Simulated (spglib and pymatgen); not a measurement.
Film: Mg2Au, Pnma (No. 62), a = 6.1982 Å, b = 4.3376 Å, c = 8.4997 Å, α = β = γ = 90.00°.

Substrate: InP, F-43m (No. 216), a = b = c = 5.9039 Å, α = β = γ = 90.00°; face (001).

Find a small coincidence cell for low-index faces of Mg2Au on InP (001), and its misfit.

This is not unique; one that fits is lattice matching after Zur and McGill, cells up to 250 Å², about 3 % in length and 1 % in angle, strain as put on the film; geometry alone, chemistry at the interface ignored.

```tsv
film face	film meshes	substrate meshes	area (Å²)	side 1 (Å)	side 2 (Å)	angle (°)	strain 1 (%)	strain 2 (%)
(100)	none	–	–	–	–	–	–	–
(010)	2	6	104.6	8.35	12.52	90.0	-1.8	+1.0
(001)	none	–	–	–	–	–	–	–
(110)	none	–	–	–	–	–	–	–
```

InP: Coordinates from mp-20351 of the Materials Project (computed, not measured).

Coordinates from mp-11250 of the Materials Project (computed, not measured). Analysis: spglib and pymatgen, 0.01 Å.
